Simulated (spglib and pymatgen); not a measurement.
Space group P4/nmm, origin choice 1 (No. 129); a = 4.410 Å, b = 4.410 Å, c = 9.740 Å, α = 90.00°, β = 90.00°, γ = 90.00°

| atom | site | symmetry | x | y | z |
|---|---|---|---|---|---|
| La | 2c | 4mm | 0.5000 | 0.0000 | 0.2777 |
| Sb | 2a | -4m2 | 0.0000 | 0.0000 | 0.0000 |
| Te | 2c | 4mm | 0.0000 | 0.5000 | 0.3725 |

List all atoms of the conventional cell.

6 atoms, in fractional coordinates:

```tsv
atom	x	y	z
La	0.0000	0.5000	0.7223
La	0.5000	0.0000	0.2777
Sb	0.0000	0.0000	0.0000
Sb	0.5000	0.5000	0.0000
Te	0.0000	0.5000	0.3725
Te	0.5000	0.0000	0.6275
```

Coordinates from mp-1018747 of the Materials Project (computed, not measured). Worked out with spglib and pymatgen to 0.01 Å.
